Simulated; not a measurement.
# A defect in a wire: armchair graphene nanoribbon (N = 6, H edges), Ni in place of one C, part 2 of 2

What does the defect do to the conductance?

DFT PBE, plane waves, PAW; relaxation of a wire's period (the session's first sound run).

So far, conductance of the lead as this run defines it (G₀): step 3 (the wire at its relaxed period) 9.4e-10.

### 5. Transmission between the leads

This step: DFT PBE, plane waves, PAW; transmission of a junction in a wire.

The cell is now read as a scatterer between two semi-infinite leads, named by two sites one period apart. The scattering states in its self-consistent potential are matched to the leads' states at each energy. One point across is taken, as for a wire in vacuum.

Contents of input.yaml:

```yaml
crystal:
  lattice:
    - [15.002, 0.0, 0.0]
    - [0.0, 7.0, 0.0]
    - [0.0, 0.0, 30.1827202293]
  atoms:
    - { symbol: C, position: [0.296865116, 0.5, 0.001011032] }
    - { symbol: C, position: [0.458616958, 0.5, 6.2146e-05] }
    - { symbol: C, position: [0.623195498, 0.5, 0.999758743] }
    - { symbol: C, position: [0.296865116, 0.5, 0.046608016] }
    - { symbol: C, position: [0.458616958, 0.5, 0.047556902] }
    - { symbol: C, position: [0.623195498, 0.5, 0.047860304] }
    - { symbol: H, position: [0.767085672, 0.5, 0.055454004] }
    - { symbol: H, position: [0.232914328, 0.5, 0.063593615] }
    - { symbol: C, position: [0.376804502, 0.5, 0.071187315] }
    - { symbol: C, position: [0.541383042, 0.5, 0.071490717] }
    - { symbol: C, position: [0.703134884, 0.5, 0.072439603] }
    - { symbol: C, position: [0.376804502, 0.5, 0.119288876] }
    - { symbol: C, position: [0.541383042, 0.5, 0.118985473] }
    - { symbol: C, position: [0.703134884, 0.5, 0.118036587] }
    - { symbol: H, position: [0.232914328, 0.5, 0.126882576] }
    - { symbol: H, position: [0.767085672, 0.5, 0.135022186] }
    - { symbol: C, position: [0.296865116, 0.5, 0.143868175] }
    - { symbol: C, position: [0.458616958, 0.5, 0.142919288] }
    - { symbol: C, position: [0.623195498, 0.5, 0.142615886] }
    - { symbol: C, position: [0.296865116, 0.5, 0.189465158] }
    - { symbol: C, position: [0.458616958, 0.5, 0.190414045] }
    - { symbol: C, position: [0.623195498, 0.5, 0.190717447] }
    - { symbol: H, position: [0.767085672, 0.5, 0.198311147] }
    - { symbol: H, position: [0.232914328, 0.5, 0.206450758] }
    - { symbol: C, position: [0.376804502, 0.5, 0.214044458] }
    - { symbol: C, position: [0.541383042, 0.5, 0.21434786] }
    - { symbol: C, position: [0.703134884, 0.5, 0.215296746] }
    - { symbol: C, position: [0.376804502, 0.5, 0.262146019] }
    - { symbol: C, position: [0.541383042, 0.5, 0.261842616] }
    - { symbol: C, position: [0.703134884, 0.5, 0.26089373] }
[... 76 atom lines left out ...]
    - { symbol: C, position: [0.703134884, 0.5, 0.929582461] }
    - { symbol: C, position: [0.376804502, 0.5, 0.976431733] }
    - { symbol: C, position: [0.541383042, 0.5, 0.976128331] }
    - { symbol: C, position: [0.703134884, 0.5, 0.975179444] }
    - { symbol: H, position: [0.232914328, 0.5, 0.984025433] }
    - { symbol: H, position: [0.767085672, 0.5, 0.992165043] }
kpoints:
  mp_grid: { grid: [1, 1, 3] }
scf:
  occupations: { method: fermi_dirac, width: 0.05 }
hamiltonian:
  xc: pbe
output:
  transmission:
    e_range: [-1.26, 1.26]
    de: 0.035
    kmesh: [1, 1]
    reduced_basis: true
    leads: [[96, 0]]
  dos: { projected: true, e_range: [-4, 3] }
  write_potential: true
  write_density: true
  volumetric_format: npy
  elf: true
basis:
  ecutwfc: "350 eV"
```

Atom lines that are left out differ too.

The run is started by

```bash
$ dft run input.yaml --threads 4 --pin off --max-ram 16384MiB --backend cpu --events-out ev --progress --plain --runs-dir out
```

It took 40 min on 4 threads of Arm Neoverse V1, shared host; peak memory 10 GiB; 2.5 h of CPU time.

Numbers from this step:

| Item | Value |
| --- | --- |
| energy at zero smearing | -27102.5797 eV |
| transmission at the energy nearest the Fermi level, one spin | 0 |
| step of the lead's Hamiltonian | 20.2 meV |
| slowest decay in the lead at the energy nearest the Fermi level | 0.0856 Å⁻¹ |
| conductance of the junction | 2.05e-10 G₀ |

Transmission, one spin against energy, zero at the Fermi level:

energy (eV), transmission, one spin and a bar:
```
    -1.26      0.938 #############################
    -1.19      0.930 ############################
    -1.08      0.910 ############################
    -1.01      0.889 ###########################
    -0.91      0.833 #########################
    -0.84      0.762 #######################
    -0.73      0.536 ################
    -0.67      0.252 ########
    -0.56      0.000 
    -0.49      0.000 
    -0.39      0.000 
    -0.32      0.000 
    -0.21      0.000 
    -0.14      0.000 
    -0.04      0.000 
     0.00      0.000 
     0.04      0.000 
     0.14      0.000 
     0.21      0.000 
     0.32      0.000 
     0.39      0.000 
     0.49      0.000 
     0.56      0.251 ########
     0.67      0.542 #################
     0.73      0.788 ########################
     0.84      0.906 ############################
     0.91      0.936 #############################
     1.01      0.958 #############################
     1.08      0.967 ##############################
     1.19      0.976 ##############################
     1.26      0.980 ##############################
```

Table of open channels of the lead, one spin by energy, zero at the Fermi level:

```tsv
energy (eV)	open channels of the lead, one spin
-1.26	1
-1.19	1
-1.08	1
-1.01	1
-0.91	1
-0.84	1
-0.73	1
-0.67	1
-0.56	0
-0.49	0
-0.39	0
-0.32	0
-0.21	0
-0.14	0
-0.04	0
0.00	0
0.04	0
0.14	0
0.21	0
0.32	0
0.39	0
0.49	0
0.56	1
0.67	1
0.73	1
0.84	1
0.91	1
1.01	1
1.08	1
1.19	1
1.26	1
```

Projected DOS an atom over height of the atomic layer and energy from the Fermi level.  broadened by a Gaussian of 0.15 eV, since few k-points sample the long cell.

Values in states/eV, 12 rows by 16 columns, each cell a mean:
```
0.07 0.06 0.06 0.07 0.08 0.09 0.09 0.08 0.05 0.05 0.06 0.06 0.06 0.06 0.06 0.05
0.03 0.04 0.04 0.04 0.04 0.04 0.05 0.27 0.18 0.05 0.04 0.03 0.04 0.04 0.04 0.04
0.01 0.01 0.01 0.01 0.02 0.02 0.04 0.32 0.27 0.05 0.02 0.02 0.01 0.01 0.01 0.01
0.00 0.00 0.00 0.00 0.00 0.01 0.01 0.05 0.06 0.01 0.00 0.00 0.00 0.00 0.00 0.00
0.03 0.03 0.03 0.03 0.03 0.03 0.05 0.17 0.20 0.06 0.03 0.03 0.03 0.03 0.03 0.03
0.03 0.04 0.04 0.04 0.03 0.03 0.03 0.05 0.07 0.04 0.04 0.04 0.04 0.03 0.03 0.04
0.14 0.11 0.11 0.10 0.10 0.10 0.09 0.11 0.10 0.07 0.09 0.11 0.11 0.11 0.11 0.08
0.23 0.18 0.18 0.18 0.17 0.17 0.17 0.24 0.20 0.16 0.21 0.18 0.17 0.18 0.18 0.13
0.17 0.14 0.15 0.14 0.15 0.14 0.13 0.24 0.22 0.16 0.13 0.14 0.15 0.14 0.13 0.11
0.16 0.13 0.13 0.14 0.14 0.14 0.14 0.37 0.39 0.15 0.12 0.14 0.14 0.14 0.14 0.11
0.24 0.20 0.19 0.18 0.17 0.16 0.15 0.33 0.34 0.18 0.18 0.18 0.19 0.20 0.19 0.16
0.47 0.38 0.39 0.37 0.39 0.36 0.33 0.43 0.37 0.31 0.38 0.41 0.39 0.36 0.36 0.27
```
Columns: height of the atomic layer (Å) from 0.0162 to 30.1 (not evenly spaced); rows upwards: energy from the Fermi level (eV) from -3.98 to 1.47.

ELF in the ca plane at fractional y = 0.510, with atoms of C and H within 0.2 Å of it. It is the smooth field of the valence electrons, not physical close to the nuclei.

Values in units of 1e-1, 13 rows by 16 columns, each cell a mean:
```
0.0 0.0 0.0 0.0 0.0 0.0 0.0 0.0 0.0 0.0 0.0 0.0 0.0 0.0 0.0 0.0
0.5 0.6 1.2 0.6 1.3 0.1 1.6 0.2 1.3 0.0 0.8 0.2 0.5 0.1 0.2 0.2
4.8 5.2 7.5 5.0 7.6 2.5 9.2 3.0 8.7 1.5 7.0 2.4 6.9 3.0 3.3 3.3
5.7 5.7 6.2 4.1 6.0 6.0 7.1 2.5 6.9 6.7 6.7 2.2 6.5 5.8 6.2 4.4
4.9 5.1 5.4 5.5 5.9 3.8 5.8 6.0 6.1 3.3 6.4 6.2 6.9 4.5 5.4 5.4
5.3 5.3 5.6 4.6 5.7 5.5 6.2 3.8 6.2 5.7 6.0 3.9 4.1 2.9 6.0 5.5
5.1 5.3 5.6 5.2 6.0 4.4 6.1 5.2 6.3 4.1 6.3 5.4 5.7 3.5 5.5 5.8
5.2 5.3 5.5 4.9 5.9 4.9 6.1 4.5 6.2 4.9 6.1 4.7 6.0 5.3 5.6 5.6
5.3 5.4 5.5 4.9 5.9 5.1 6.1 4.5 6.2 5.1 6.1 4.7 5.7 5.3 5.6 5.5
5.5 5.9 6.3 5.8 7.7 3.5 7.3 5.6 7.7 3.1 7.8 5.7 6.6 5.1 6.3 6.3
5.3 5.7 5.4 3.1 7.8 3.1 7.9 1.1 8.3 2.5 7.5 1.9 6.1 4.6 6.1 4.8
0.4 0.4 0.4 0.1 0.7 0.1 0.7 0.0 0.8 0.1 0.5 0.0 0.5 0.3 0.5 0.3
0.0 0.0 0.0 0.0 0.0 0.0 0.0 0.0 0.0 0.0 0.0 0.0 0.0 0.0 0.0 0.0
```
Columns run along c (16.0 Å, from fractional 0.07 to 0.60 of the cell), rows up along a (15.0 Å). Atoms in or near the plane, at fractional coordinates: C at (0.07, 0.38), C at (0.07, 0.54), C at (0.07, 0.70), C at (0.12, 0.38), C at (0.12, 0.54), C at (0.12, 0.70), H at (0.13, 0.23), H at (0.14, 0.77), C at (0.14, 0.30), C at (0.14, 0.46), C at (0.14, 0.62), C at (0.19, 0.30), C at (0.19, 0.46), C at (0.19, 0.62) and more.

Electrostatic potential energy in the ca plane at fractional y = 0.510, with atoms of C and H within 0.2 Å of it. With pseudopotentials it is smooth inside the atoms' cores, unlike the true potential.

Values in eV, 13 rows by 16 columns, each cell a mean:
```
  2   2   2   2   2   2   2   2   2   2   2   2   2   2   2   2
  2   2   2   2   2   2   2   2   2   2   2   2   2   2   2   2
 -2  -9  -1  -2  -8  -3  -6   1 -10   0  -4   1   0   1   0   1
 -3 -16 -38 -39 -13  -4 -43 -30 -29  -1 -27 -19 -20   0 -14 -32
-29 -41 -17 -18 -40 -31 -29 -11 -41 -25 -36  -6 -21 -18 -28 -13
-14 -25 -33 -34 -23 -15 -40 -25 -34 -10 -36 -23 -35  -6  -4   0
-24 -35 -21 -22 -34 -25 -31 -14 -38 -21 -37 -12 -30 -21 -21  -1
-20 -31 -26 -27 -29 -21 -35 -19 -36 -16 -37 -18 -37 -17 -30 -22
-20 -31 -27 -28 -30 -22 -35 -19 -36 -17 -37 -18 -37 -20 -33 -24
-25 -35  -9 -11 -34 -26 -22  -2 -36 -21 -33  -1 -19 -22 -35  -6
  1  -1  -2  -3  -1   1  -4   0  -4   2  -4   1  -1   1  -1  -1
  2   2   2   2   2   2   2   2   2   2   2   2   2   2   2   2
  2   2   2   2   2   2   2   2   2   2   2   2   2   2   2   2
```
Columns run along c (16.0 Å, from fractional 0.00 to 0.53 of the cell; values clipped at the 3rd and 97th percentile), rows up along a (15.0 Å). Atoms in or near the plane, at fractional coordinates: C at (0.00, 0.30), C at (0.00, 0.46), C at (0.05, 0.30), C at (0.05, 0.46), C at (0.05, 0.62), H at (0.06, 0.77), H at (0.06, 0.23), C at (0.07, 0.38), C at (0.07, 0.54), C at (0.07, 0.70), C at (0.12, 0.38), C at (0.12, 0.54), C at (0.12, 0.70), H at (0.13, 0.23) and more.

Valence density in the ca plane at fractional y = 0.510, with atoms of C and H within 0.2 Å of it. It is the smooth field of the valence electrons, not physical close to the nuclei.

Values in e/Å³, 13 rows by 16 columns, each cell a mean:
```
0.0 0.0 0.0 0.0 0.0 0.0 0.0 0.0 0.0 0.0 0.0 0.0 0.0 0.0 0.0 0.0
0.0 0.0 0.0 0.0 0.0 0.0 0.0 0.0 0.0 0.0 0.0 0.0 0.0 0.0 0.0 0.0
0.1 0.1 0.1 0.1 0.1 0.1 0.3 0.1 0.4 0.1 0.4 0.1 0.3 0.2 0.3 0.2
0.3 0.5 1.4 1.2 0.6 0.3 1.5 1.3 1.4 0.2 1.2 1.4 1.6 0.4 0.7 1.6
1.1 1.2 1.0 0.8 1.6 1.2 1.5 0.6 1.6 1.2 1.6 0.7 1.3 1.4 1.5 1.1
0.7 0.4 0.2 0.7 1.3 0.7 1.6 1.2 1.6 0.7 1.5 1.2 1.6 0.9 1.1 1.4
1.2 0.9 0.4 0.5 1.3 1.0 1.5 0.8 1.6 1.1 1.6 0.8 1.4 1.2 1.4 1.1
1.1 1.1 1.2 0.9 1.3 0.9 1.6 0.9 1.6 0.9 1.6 1.0 1.5 1.1 1.3 1.3
1.2 1.2 1.3 1.0 1.4 0.9 1.6 1.0 1.6 0.9 1.6 1.0 1.5 1.1 1.3 1.3
1.2 1.3 0.7 0.4 1.4 1.1 1.3 0.2 1.4 1.1 1.5 0.3 1.0 1.2 1.4 0.7
0.1 0.1 0.1 0.1 0.2 0.1 0.2 0.1 0.2 0.1 0.2 0.1 0.2 0.1 0.1 0.2
0.0 0.0 0.0 0.0 0.0 0.0 0.0 0.0 0.0 0.0 0.0 0.0 0.0 0.0 0.0 0.0
0.0 0.0 0.0 0.0 0.0 0.0 0.0 0.0 0.0 0.0 0.0 0.0 0.0 0.0 0.0 0.0
```
Columns run along c (16.0 Å, from fractional 0.43 to 0.96 of the cell), rows up along a (15.0 Å). Atoms in or near the plane, at fractional coordinates: C at (0.43, 0.30), C at (0.48, 0.30), H at (0.49, 0.23), C at (0.50, 0.38), C at (0.50, 0.70), H at (0.56, 0.23), C at (0.57, 0.30), C at (0.57, 0.62), C at (0.62, 0.30), C at (0.62, 0.46), C at (0.62, 0.62), H at (0.63, 0.77), H at (0.64, 0.23), C at (0.64, 0.38) and more.

The conductance is 2.0e-10 G₀, with 0 channels a spin open in the lead. The lead's Hamiltonian steps by 20.2 meV, which the program lets pass, though it counts in the error estimate. The largest term of the program's error estimate is 197 %, from the steps of its leads' Hamiltonians or their offsets.

### 6. Bands of the perfect wire

This step: DFT PBE, plane waves, PAW; channels and complex bands of a perfect wire; changed: output.transmission.temperature = 0.5, scf.max_iter = 75.

System of this step: armchair graphene nanoribbon (N = 6, H edges). The cell holds 16 atoms: 12 C and 4 H. Cell: a = 15.002 Å, b = 7.000 Å, c = 4.312 Å, α = 90.0°, β = 90.0°, γ = 90.0°. Vacuum lies along a and b. The structure's axis is c.

The input of the run on the perfect lead is made doubtful on purpose.

Contents of input.yaml:

```yaml
crystal:
  lattice:
    - [15.002, 0.0, 0.0]
    - [0.0, 7.0, 0.0]
    - [0.0, 0.0, 4.3118171756]
  atoms:
    - { symbol: C, position: [0.296865116, 0.5, 0.007077224] }
    - { symbol: C, position: [0.458616958, 0.5, 0.000435019] }
    - { symbol: C, position: [0.623195498, 0.5, 0.998311204] }
    - { symbol: C, position: [0.296865116, 0.5, 0.326256109] }
    - { symbol: C, position: [0.458616958, 0.5, 0.332898314] }
    - { symbol: C, position: [0.623195498, 0.5, 0.33502213] }
    - { symbol: H, position: [0.767085672, 0.5, 0.38817803] }
    - { symbol: H, position: [0.232914328, 0.5, 0.445155303] }
    - { symbol: C, position: [0.376804502, 0.5, 0.498311204] }
    - { symbol: C, position: [0.541383042, 0.5, 0.500435019] }
    - { symbol: C, position: [0.703134884, 0.5, 0.507077224] }
    - { symbol: C, position: [0.376804502, 0.5, 0.83502213] }
    - { symbol: C, position: [0.541383042, 0.5, 0.832898314] }
    - { symbol: C, position: [0.703134884, 0.5, 0.826256109] }
    - { symbol: H, position: [0.232914328, 0.5, 0.88817803] }
    - { symbol: H, position: [0.767085672, 0.5, 0.945155303] }
kpoints:
  mp_grid: { grid: [1, 1, 19] }
scf:
  occupations: { method: fermi_dirac, width: 0.05 }
  max_iter: 75
hamiltonian:
  xc: pbe
output:
  transmission:
    e_range: [-1.26, 1.26]
    de: 0.035
    kmesh: [1, 1]
    reduced_basis: true
    leads: [[0, 0]]
    temperature: 0.5
basis:
  ecutwfc: "350 eV"
```

Elapsed: 0.04 s, on 4 threads; peak memory 0.065 GiB.

The run ended with an error.

The program's message: “Error: invalid value for `output.transmission.temperature`: must be finite and ≥ 1.2; got 0.5 K”

The change that led to it: output.transmission.temperature = 0.5.

### 7. Summary of results

```
conductance of the perfect wire   : 9.4e-10 G₀
conductance, Ni in place of one C : 2.0e-10 G₀ (one error term of 197 %, so a rough value at best)
```

What this shows: Summed over the computed window, 75 % of the lead's open channels pass the defect. The undoped leads have a gap, so the conductance at their level is exponentially small; the transmission in the bands is what a gate or doping would reach. Transport is coherent and elastic here: the atoms are frozen, so scattering by vibrations plays no part. One term of the program's error estimate for a conductance, of a junction or of the perfect wire, reaches 197 % in this session. A junction with open d shells ran without spin, after the few moments seeded in its relaxation died away; moments on all d atoms were not tried. A cutoff under the files' recommended one was taken to save time; its effect on T(E) was not tested here. The program marked the mesh across the current as unconverged: one point across may be too few, as where atoms come near their images or a face has no vacuum. The second SCF at the leads' temperature was given up in a run, so its level rests on the typed smearing.

[Logs are printed without paths, hosts, clocks, repeated set-up lines and the standing remarks that a program may print on its own settings, such as how far it seeks lower states.]

[Hosts, paths, dates, database ids (printed as entryN), source tags and the programs' standing remarks are cut or masked in the printed files.]
